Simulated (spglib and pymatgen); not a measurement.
Space group P6₃mc (No. 186); a = b = 10.451 Å, c = 7.014 Å, α = β = 90.00°, γ = 120.00°

```json
[
 {"atom": "Nd", "site": "6c", "symmetry": ".m.", "x": "0.3429", "y": "0.1714", "z": "0.4949"},
 {"atom": "Nd", "site": "2b", "symmetry": "3m.", "x": "0.6667", "y": "0.3333", "z": "0.1724"},
 {"atom": "Nd", "site": "6c", "symmetry": ".m.", "x": "0.0737", "y": "0.5369", "z": "0.2895"},
 {"atom": "Nd", "site": "2a", "symmetry": "3m.", "x": "0.0000", "y": "0.0000", "z": "0.2777"},
 {"atom": "Ga", "site": "6c", "symmetry": ".m.", "x": "0.3287", "y": "0.1643", "z": "0.0348"},
 {"atom": "Co", "site": "2b", "symmetry": "3m.", "x": "0.3333", "y": "0.6667", "z": "0.0555"}
]
```

### Question
Do the factor-group analysis of the Γ-point phonons.

### Answer
Point group 6mm, 24 atoms in the primitive cell, 72 modes. Γ = 9A1 + 3A2 + 9B1 + 3B2 + 12E1 + 12E2. Acoustic: A1 + E1. IR active: 8A1 + 11E1. Raman active: 8A1 + 11E1 + 12E2. Silent: 3A2 + 9B1 + 3B2. (Labels as in phonopy's character tables, standard setting.)…

### Question
State what symmetry allows for the dielectric, piezoelectric and elastic tensors.

### Answer
```
Quantity                                                                                Value
------------------------  -------------------------------------------------------------------
Point group                                                                               6mm
Centre of inversion                                                                        no
Chiral (Sohncke) group                                                                     no
Spontaneous polarisation                                                allowed, components z
Dielectric tensor                                       2 independent; non-zero ε11, ε22, ε33
Piezoelectric tensor                          3 independent; non-zero d15, d24, d31, d32, d33
Elastic tensor            5 independent; non-zero C11, C12, C13, C22, C23, C33, C44, C55, C66
```

(Cartesian frame: a along x, b in the xy plane; Voigt indices.)

The structure is the DFT-relaxed one (GGA, GGA+U or r2SCAN) of Materials Project entry mp-1192259. Analysis: spglib and pymatgen, 0.01 Å.
